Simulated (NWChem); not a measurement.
|  | SMILES | formula | geometry optimised at |
|---|---|---|---|
| A | CB(N)C | C2H8BN | B3LYP/6-31G* (spherical d) |
| B | F[C@@H]1C[C@@]1(F)Cl | C3H3ClF2 | B3LYP/6-31G* (spherical d) |
| C | BN(C)C | C2H8BN | B3LYP/6-31G* (spherical d) |
| D | CBNC | C2H8BN | B3LYP/6-31G* (spherical d) |

Rank by dipole moment, lowest first, as NWChem gives it at B3LYP/def2-TZVP. Flexible species stand in one conformer each, which need not be the lowest.

A (1.29 D), D (1.67 D), C (2.00 D), B (2.30 D)
